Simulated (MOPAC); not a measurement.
A run for MOPAC: AM1 on methyl formate (SMILES COC=O).

```
AM1 1SCF PRECISE CHARGE=0 THREADS=1
C2H4O2

C     -1.02751688 1    -0.14741648 1    -0.05585259 1
O      0.27925626 1    -0.73399292 1    -0.20303664 1
C      1.31138935 1     0.10399705 1    -0.05753290 1
O      1.23605545 1     1.27678177 1     0.17998245 1
H     -1.17635027 1     0.63487601 1    -0.79878366 1
H     -1.73104349 1    -0.96041822 1    -0.20742028 1
H     -1.14005988 1     0.27912132 1     0.93990796 1
H      2.24826945 1    -0.45294854 1    -0.19045975 1
```

Program output:

```
*******************************************************************************
 **                                                                           **
 **                              MOPAC v23.2.5                                **
 **                                                                           **
 *******************************************************************************
 ** MOPAC's Digital Object Identifier: https://doi.org/10.5281/zenodo.6511958 **
 **                                                                           **
 ** Please cite the open-source release paper for use of this MOPAC version:  **
 ** J. E. Moussa and J. J. P. Stewart (2026)                                  **
 ** MOPAC: An open-source semiempirical molecular orbital program             **
 ** J. Open Source Softw., 11(119), 8025, https://doi.org/10.21105/joss.08025 **
 *******************************************************************************

                              AM1 CALCULATION RESULTS

 *******************************************************************************
 *  AM1        - The AM1 Hamiltonian to be used
 *
 *
 *
 *                 CHARGE ON SYSTEM = 0
 *
 *
 *
 *  PRECISE    - TIGHTER CRITERIA TO BE USED
 *  1SCF       - DO 1 SCF AND THEN STOP
 *  THREADS=1  - MULTI-THREADING NOT USED
 *  T=         - A TIME OF 172800.0 SECONDS REQUESTED
 *  DUMP=N     - RESTART FILE WRITTEN EVERY 7200.0 SECONDS REQUESTED
 *******************************************************************************
AM1 1SCF PRECISE CHARGE=0 THREADS=1
 C2H4O2

   ATOM   CHEMICAL          X               Y               Z
  NUMBER   SYMBOL      (ANGSTROMS)     (ANGSTROMS)     (ANGSTROMS)

     1       C         -1.02751688  *  -0.14741648  *  -0.05585259  *
     2       O          0.27925626  *  -0.73399292  *  -0.20303664  *
     3       C          1.31138935  *   0.10399705  *  -0.05753290  *
     4       O          1.23605545  *   1.27678177  *   0.17998245  *
     5       H         -1.17635027  *   0.63487601  *  -0.79878366  *
     6       H         -1.73104349  *  -0.96041822  *  -0.20742028  *
     7       H         -1.14005988  *   0.27912132  *   0.93990796  *
     8       H          2.24826945  *  -0.45294854  *  -0.19045975  *



          CARTESIAN COORDINATES

    NO.       ATOM           X           Y           Z

     1         C         -1.0275     -0.1474     -0.0559
     2         O          0.2793     -0.7340     -0.2030
     3         C          1.3114      0.1040     -0.0575
     4         O          1.2361      1.2768      0.1800
     5         H         -1.1764      0.6349     -0.7988
     6         H         -1.7310     -0.9604     -0.2074
     7         H         -1.1401      0.2791      0.9399
     8         H          2.2483     -0.4529     -0.1905

  H: (AM1): M.J.S. DEWAR ET AL, J. AM. CHEM. SOC. 107 3902-3909 (1985)
  C: (AM1): M.J.S. DEWAR ET AL, J. AM. CHEM. SOC. 107 3902-3909 (1985)
  O: (AM1): M.J.S. DEWAR ET AL, J. AM. CHEM. SOC. 107 3902-3909 (1985)

           Empirical Formula: C2 H4 O2  =     8 atoms



      MOLECULAR POINT GROUP   :   Cs


      RHF CALCULATION, NO. OF DOUBLY OCCUPIED LEVELS = 12


 -------------------------------------------------------------------------------
 AM1 1SCF PRECISE CHARGE=0 THREADS=1
 C2H4O2



     1SCF WAS SPECIFIED, SO BFGS WAS NOT USED
     SCF FIELD WAS ACHIEVED


                              AM1 CALCULATION
                                                       MOPAC v23.2.5 Linux




          FINAL HEAT OF FORMATION =        -86.97922 KCAL/MOL =    -363.92104 KJ/MOL


          COSMO AREA              =         91.88 SQUARE ANGSTROMS
          COSMO VOLUME            =         74.78 CUBIC ANGSTROMS

          IONIZATION POTENTIAL    =         11.530711 EV
          HOMO LUMO ENERGIES (EV) =        -11.531  1.275
          NO. OF FILLED LEVELS    =         12
          MOLECULAR WEIGHT        =         60.0524         POINT GROUP:  Cs

          MOLECULAR DIMENSIONS (Angstroms)

            Atom       Atom       Distance
            H     8    H     6     4.01158
            O     4    O     2     1.91132
            H     5    H     7     1.77507


          SCF CALCULATIONS        =          1





   ATOM   CHEMICAL          X               Y               Z
  NUMBER   SYMBOL      (ANGSTROMS)     (ANGSTROMS)     (ANGSTROMS)

     1       C         -1.02751688  *  -0.14741648  *  -0.05585259  *
     2       O          0.27925626  *  -0.73399292  *  -0.20303664  *
     3       C          1.31138935  *   0.10399705  *  -0.05753290  *
     4       O          1.23605545  *   1.27678177  *   0.17998245  *
     5       H         -1.17635027  *   0.63487601  *  -0.79878366  *
     6       H         -1.73104349  *  -0.96041822  *  -0.20742028  *
     7       H         -1.14005988  *   0.27912132  *   0.93990796  *
     8       H          2.24826945  *  -0.45294854  *  -0.19045975  *

                             CARTESIAN COORDINATES

   1    C       -1.027516880    -0.147416480    -0.055852590
   2    O        0.279256260    -0.733992920    -0.203036640
   3    C        1.311389350     0.103997050    -0.057532900
   4    O        1.236055450     1.276781770     0.179982450
   5    H       -1.176350270     0.634876010    -0.798783660
   6    H       -1.731043490    -0.960418220    -0.207420280
   7    H       -1.140059880     0.279121320     0.939907960
   8    H        2.248269450    -0.452948540    -0.190459750


           Empirical Formula: C2 H4 O2  =     8 atoms



      MOLECULAR POINT GROUP   :   Cs


                  EIGENVALUES
 -41.23062 -37.78429 -29.16537 -23.76284 -18.91533 -18.02783 -17.32243 -14.68369
 -14.28413 -13.38225 -11.83565 -11.53071   1.27453   2.15310   3.74065   3.97864
   4.10006   4.42874   5.09974   6.75060


              NET ATOMIC CHARGES AND DIPOLE CONTRIBUTIONS

  ATOM NO.   TYPE          CHARGE      No. of ELECS.   s-Pop       p-Pop
    1          C          -0.071160        4.0712     1.23080     2.84036
    2          O          -0.269830        6.2698     1.86989     4.39994
    3          C           0.265036        3.7350     1.24898     2.48599
    4          O          -0.337437        6.3374     1.90518     4.43226
    5          H           0.083058        0.9169     0.91694
    6          H           0.101475        0.8985     0.89853
    7          H           0.082944        0.9171     0.91706
    8          H           0.145915        0.8541     0.85408
 DIPOLE           X         Y         Z       TOTAL
 POINT-CHG.    -0.536    -1.356    -0.262     1.482
 HYBRID        -0.054     0.007     0.003     0.054
 SUM           -0.590    -1.349    -0.259     1.495


          ATOMIC ORBITAL ELECTRON POPULATIONS

     Atom    s        px        py        pz
    1  C   1.23080   0.82117   0.99529   1.02389
    2  O   1.86989   1.16670   1.41438   1.81886
    3  C   1.24898   0.88783   0.86373   0.73443
    4  O   1.90518   1.86710   1.15423   1.41093
    5  H   0.91694
    6  H   0.89853
    7  H   0.91706
    8  H   0.85408

 **********************
 *                    *
 * JOB ENDED NORMALLY *
 *                    *
 **********************




 == MOPAC DONE ==
```

The run finished.

Cost: around 0.04 core-seconds (rough).
